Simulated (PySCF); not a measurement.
Gas-phase reaction: 2 H₃SiNH₂ + HSiNH₂ ⇌ 2 NH₂ + trisilylamine

Energies from PySCF, thermal terms from the rigid-rotor harmonic-oscillator model, ideal gas at 1 bar. † marks an energy on the PBE0/def2-TZVP geometry and frequencies; other levels use their own. MP2 freezes the core. 6-31G* has spherical d functions here. Open shells (unrestricted): NH₂ (multiplicity 2); the rest are closed-shell singlets. B3LYP is the form with VWN-RPA correlation. H₃SiNH₂, HSiNH₂: computed as isolated molecules; such fragments, hydroxides, amides, oligomers or adducts are transient or little studied in the gas. MP2 isn't extrapolated to the basis-set limit.

```tsv
level	ΔH°(298 K), kJ
B3LYP/6-31G*	270
BLYP/def2-TZVP†	[?]
HF/def2-TZVP†	[?]
MP2/def2-SVP†	271
MP2/def2-TZVPP†	286
PBE/def2-TZVP†	298
PBE0/def2-SVP†	[?]
r2SCAN/def2-TZVP†	[?]
```

Q: Fill in the missing entries.

A: 
- BLYP/def2-TZVP†, ΔH°(298 K), kJ: 294
- HF/def2-TZVP†, ΔH°(298 K), kJ: 113
- PBE0/def2-SVP†, ΔH°(298 K), kJ: 279
- r2SCAN/def2-TZVP†, ΔH°(298 K), kJ: 239
